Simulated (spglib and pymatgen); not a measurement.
Space group Pbam (No. 55); a = 5.462 Å, b = 10.196 Å, c = 4.020 Å, α = 90.00°, β = 90.00°, γ = 90.00°

| atom | site | symmetry | x | y | z |
|---|---|---|---|---|---|
| Ga | 4h | ..m | 0.1126 | 0.1501 | 0.5000 |
| As | 2c | ..2/m | 0.0000 | 0.5000 | 0.0000 |
| Rh | 4h | ..m | 0.1674 | 0.3967 | 0.5000 |
| Rh | 4g | ..m | 0.3631 | 0.2238 | 0.0000 |
| Rh | 2a | ..2/m | 0.0000 | 0.0000 | 0.0000 |

Describe the stacking of atomic layers parallel to (011) and the surface mesh of an ideal cut.

Surface mesh 5.462 Å × 10.960 Å, angle 90.0°, area 59.86 Å². The stacking repeats (up to a lateral shift) every 3.739 Å. Layers (atoms within 0.1 Å grouped), per mesh:

```
layer  height (Å)  atoms  gap to next (Å)
-----  ----------  -----  ---------------
1            0.00  As Rh             0.39
2            0.39     Rh             0.17
3            0.56     Ga             0.28
4            0.84     Rh             0.20
5            1.03     Rh             0.28
6            1.31     Ga             0.17
7            1.48     Rh             0.39
8            1.87  As Rh             0.39
9            2.26     Rh             0.17
10           2.43     Ga             0.28
11           2.71     Rh             0.20
12           2.90     Rh             0.28
13           3.18     Ga             0.17
14           3.35     Rh             0.39
```

Coordinates from mp-18561 of the Materials Project (computed, not measured). (spglib and pymatgen; tolerance 0.01 Å.)
